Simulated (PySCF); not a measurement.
1,1-difluoropropane (C₃H₆F₂), SMILES CCC(F)F. Atoms are numbered in the order given.

```xyz
11

C     -1.7075    -0.4822     0.0000
C     -0.8131     0.7560     0.0000
C      0.6621     0.4193     0.0000
F      0.9811    -0.3246    -1.0983
F      0.9811    -0.3246     1.0983
H     -1.5159    -1.1005     0.8895
H     -2.7700    -0.1976     0.0000
H     -1.5159    -1.1005    -0.8895
H     -1.0086     1.3841    -0.8851
H     -1.0086     1.3841     0.8851
H      1.3104     1.3142     0.0000
```

Geometry optimised at B3LYP-D3(BJ)/def2-SVP. Other conformers were not sampled.

Level of theory: PBE/pcSseg-1 run with PySCF.

GIAO shieldings, no solvent; atoms alike by connectivity are averaged. δ = σ(ref) − σ: ¹³C against TMS (σ = 182.0 ppm); ¹⁹F against CFCl3 (σ = 133.6 ppm); ¹H against TMS (σ = 31.49 ppm), references at their B3LYP-D3(BJ)/def2-TZVP geometries, non-relativistic.

Computed chemical shifts:
| nucleus | atoms | count | δ (ppm) |
|---|---|---|---|
| ¹³C | C3 | 1 | 127.7 |
| ¹³C | C2 | 1 | 34.7 |
| ¹³C | C1 | 1 | 7.2 |
| ¹⁹F | F4, F5 | 2 | -162.9 |
| ¹H | H11 | 1 | 6.52 |
| ¹H | H9, H10 | 2 | 1.93 |
| ¹H | H6, H7, H8 | 3 | 1.40 |
